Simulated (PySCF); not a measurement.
Tautomers of CC(=O)CC#N. All species are isolated molecules in the gas phase. One relaxed conformer stands for each flexible species; it need not be the lowest. Strings in code marks are SMILES.

The S1–T1 gap (TDA) from two functionals at the same geometries (CAM-B3LYP-D3(BJ)/def2-TZVP), both in PySCF: PBE-D3(BJ)/def2-TZVP and TPSSh-D3(BJ)/def2-TZVP. Excitations are Tamm–Dancoff values on a coarser integration grid. The basis has no diffuse functions, so Rydberg states are missing or too high.

| species | PBE-D3(BJ)/def2-TZVP (eV) | TPSSh-D3(BJ)/def2-TZVP (eV) |
|---|---|---|
| `N#CCC(=O)C` | 0.59 | 0.63 |
| `C=C(O)CC#N` | 1.33 | 1.86 |
| `C(=C/C#N)(/O)C` | 1.90 | 2.24 |
| `C/C(O)=C\C#N` | 1.80 | 2.35 |

Over these rows, drawn at random from the members with no instability flagged (it was tested for open shells, ions and some series alone), PBE minus TPSSh-D3(BJ): mean -0.36 eV, from -0.55 eV to -0.04 eV.
